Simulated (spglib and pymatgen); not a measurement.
```cif
data_Mo3S4Se2
_chemical_formula_sum 'Mo3 Se2 S4'
_space_group_name_H-M_alt 'P3m1'
_space_group_IT_number 156
_space_group_name_Hall 'P 3 -2"'
_cell_length_a 3.22651
_cell_length_b 3.22651
_cell_length_c 28.50315
_cell_angle_alpha 90.000
_cell_angle_beta 90.000
_cell_angle_gamma 120.000
loop_
_atom_site_label
_atom_site_type_symbol
_atom_site_symmetry_multiplicity
_atom_site_Wyckoff_symbol
_atom_site_fract_x
_atom_site_fract_y
_atom_site_fract_z
_atom_site_occupancy
Mo1 Mo 1 a 0.00000 0.00000 0.11630 1
Mo2 Mo 1 a 0.00000 0.00000 0.57830 1
Mo3 Mo 1 b 0.33333 0.66667 0.34630 1
Se1 Se 1 b 0.33333 0.66667 0.51910 1
Se2 Se 1 b 0.33333 0.66667 0.63750 1
S1 S 1 a 0.00000 0.00000 0.40030 1
S2 S 1 b 0.33333 0.66667 0.06240 1
S3 S 1 b 0.33333 0.66667 0.17040 1
S4 S 1 a 0.00000 0.00000 0.29230 1
```

Task: How many optical modes are there at Γ, of which symmetry, and which show in IR and Raman spectra?

Result: Point group 3m, 9 atoms in the primitive cell, 27 modes. Γ = 9A1 + 9E. Acoustic: A1 + E. IR active: 8A1 + 8E. Raman active: 8A1 + 8E. Silent: none. (Labels as in phonopy's character tables, standard setting.)

Coordinates from mp-1025988 of the Materials Project (computed, not measured). (spglib and pymatgen; tolerance 0.01 Å.)
